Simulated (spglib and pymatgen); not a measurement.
Space group I4/mcm (No. 140); a = b = 8.434 Å, c = 15.240 Å, α = β = γ = 90.00°

```csv
atom,site,symmetry,x,y,z
Eu,4c,4/m..,0.0000,0.0000,0.0000
Eu,16l,..m,0.3356,0.1644,0.1513
Sn,4a,422,0.0000,0.0000,0.2500
Sn,8h,m.2m,0.1233,0.3767,0.0000
H,4b,-42m,0.0000,0.5000,0.2500
```

Do the factor-group analysis of the Γ-point phonons.

Point group 4/mmm, 18 atoms in the primitive cell, 54 modes. Γ = 3A1g + 3A2g + 2B1g + 4B2g + 6Eg + 2A1u + 6A2u + 3B1u + B2u + 9Eu. Acoustic: A2u + Eu. IR active: 5A2u + 8Eu. Raman active: 3A1g + 2B1g + 4B2g + 6Eg. Silent: 3A2g + 2A1u + 3B1u + B2u. (Labels as in phonopy's character tables, standard setting.)

Structure: Materials Project mp-1188090, relaxed with DFT. Analysis: spglib and pymatgen, 0.01 Å.
